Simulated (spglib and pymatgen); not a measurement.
Yb2WO6 in P2/c

Space group P2/c (No. 13); a = 7.644 Å, b = 5.636 Å, c = 11.170 Å, α = γ = 90.00°, β = 100.55°

| atom | site | symmetry | x | y | z |
|---|---|---|---|---|---|
| Yb | 4g | 1 | 0.1990 | 0.1878 | 0.5843 |
| Yb | 2f | 2 | 0.5000 | 0.3311 | 0.2500 |
| Yb | 2e | 2 | 0.0000 | 0.2637 | 0.2500 |
| W | 4g | 1 | 0.2905 | 0.7495 | 0.4003 |
| O | 4g | 1 | 0.2166 | 0.5424 | 0.2487 |
| O | 4g | 1 | 0.0755 | 0.0290 | 0.8965 |
| O | 4g | 1 | 0.2886 | 0.0164 | 0.2879 |
| O | 4g | 1 | 0.3484 | 0.1645 | 0.0632 |
| O | 4g | 1 | 0.4803 | 0.6594 | 0.1105 |
| O | 4g | 1 | 0.1452 | 0.4832 | 0.4322 |

Q: List all atoms of the conventional cell.

A: 36 atoms, in fractional coordinates:

```json
[
 {"atom": "Yb", "x": "0.1990", "y": "0.1878", "z": "0.5843"},
 {"atom": "Yb", "x": "0.1990", "y": "0.8122", "z": "0.0843"},
 {"atom": "Yb", "x": "0.8010", "y": "0.1878", "z": "0.9157"},
 {"atom": "Yb", "x": "0.8010", "y": "0.8122", "z": "0.4157"},
 {"atom": "Yb", "x": "0.5000", "y": "0.3311", "z": "0.2500"},
 {"atom": "Yb", "x": "0.5000", "y": "0.6689", "z": "0.7500"},
 {"atom": "Yb", "x": "0.0000", "y": "0.2637", "z": "0.2500"},
 {"atom": "Yb", "x": "0.0000", "y": "0.7363", "z": "0.7500"},
 {"atom": "W", "x": "0.2905", "y": "0.2505", "z": "0.9003"},
 {"atom": "W", "x": "0.2905", "y": "0.7495", "z": "0.4003"},
 {"atom": "W", "x": "0.7095", "y": "0.2505", "z": "0.5997"},
 {"atom": "W", "x": "0.7095", "y": "0.7495", "z": "0.0997"},
 {"atom": "O", "x": "0.2166", "y": "0.4576", "z": "0.7487"},
 {"atom": "O", "x": "0.2166", "y": "0.5424", "z": "0.2487"},
 {"atom": "O", "x": "0.7834", "y": "0.4576", "z": "0.7513"},
 {"atom": "O", "x": "0.7834", "y": "0.5424", "z": "0.2513"},
 {"atom": "O", "x": "0.0755", "y": "0.0290", "z": "0.8965"},
 {"atom": "O", "x": "0.0755", "y": "0.9710", "z": "0.3965"},
 {"atom": "O", "x": "0.9245", "y": "0.0290", "z": "0.6035"},
 {"atom": "O", "x": "0.9245", "y": "0.9710", "z": "0.1035"},
 {"atom": "O", "x": "0.2886", "y": "0.0164", "z": "0.2879"},
 {"atom": "O", "x": "0.2886", "y": "0.9836", "z": "0.7879"},
 {"atom": "O", "x": "0.7114", "y": "0.0164", "z": "0.2121"},
 {"atom": "O", "x": "0.7114", "y": "0.9836", "z": "0.7121"},
 {"atom": "O", "x": "0.3484", "y": "0.1645", "z": "0.0632"},
 {"atom": "O", "x": "0.3484", "y": "0.8355", "z": "0.5632"},
 {"atom": "O", "x": "0.6516", "y": "0.1645", "z": "0.4368"},
 {"atom": "O", "x": "0.6516", "y": "0.8355", "z": "0.9368"},
 {"atom": "O", "x": "0.4803", "y": "0.3406", "z": "0.6105"},
 {"atom": "O", "x": "0.4803", "y": "0.6594", "z": "0.1105"},
 {"atom": "O", "x": "0.5197", "y": "0.3406", "z": "0.8895"},
 {"atom": "O", "x": "0.5197", "y": "0.6594", "z": "0.3895"},
 {"atom": "O", "x": "0.1452", "y": "0.4832", "z": "0.4322"},
 {"atom": "O", "x": "0.1452", "y": "0.5168", "z": "0.9322"},
 {"atom": "O", "x": "0.8548", "y": "0.4832", "z": "0.0678"},
 {"atom": "O", "x": "0.8548", "y": "0.5168", "z": "0.5678"}
]
```

Coordinates from mp-17646 of the Materials Project (computed, not measured). Worked out with spglib and pymatgen to 0.01 Å.
